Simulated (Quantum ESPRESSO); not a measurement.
## Quadrupole interaction in Rb₂LiInF₆

```
CELL_PARAMETERS angstrom
      0.00000     4.28455     4.28455
      4.28455     0.00000     4.28455
      4.28455     4.28455     0.00000
ATOMIC_POSITIONS crystal
  Rb 0.25000 0.25000 0.25000
  Rb 0.75000 0.75000 0.75000
  Li 0.50000 0.50000 0.50000
  In 0.00000 0.00000 0.00000
  F  0.24715 0.24715 0.75285
  F  0.75285 0.75285 0.24715
  F  0.75285 0.24715 0.24715
  F  0.24715 0.75285 0.75285
  F  0.24715 0.75285 0.24715
  F  0.75285 0.24715 0.75285
```
The geometry is a computed Materials Project entry, not a measured one. It is Rb2LiInF6 in Fm-3m; whether this form has been observed was not checked. Stability against distortions was not tested.

Principal values are ordered |Vxx| ≤ |Vyy| ≤ |Vzz|, η = (Vxx − Vyy)/Vzz, and C_Q = eQVzz/h is given by its size. Cores are frozen. Against all-electron runs on small test molecules, this scheme's |Vzz| missed by −6 to +4 % (−29 % in KF) on F.

Quadrupole moments taken as inputs (sizes, barn, from the tables of PySCF and pymatgen): ⁸⁵Rb 0.276, ⁷Li 0.0401, ¹¹⁵In 0.77.

**Question.** What do the calculations give at each independent site (field gradients by PBE PAW (JTH datasets; density from pw.x of a modified build of Quantum ESPRESSO, gradients reconstructed from it by a script), 22.5 Ha, k-mesh 5×5×5 through Γ)?

**Answer.** 
| site | site symmetry | Vzz (10²¹ V/m²) | η_Q | ∣C_Q∣ (MHz) |
|---|---|---|---|---|
| Rb (atoms 1, 2) | -43m | 0 | – | 0 (⁸⁵Rb) |
| Li (atom 3) | m-3m | 0 | – | 0 (⁷Li) |
| In (atom 4) | m-3m | 0 | – | 0 (¹¹⁵In) |
| F (atoms 5, 6, 7, 8, 9, 10) | 4mm | 9.08 | 0.00 | – |
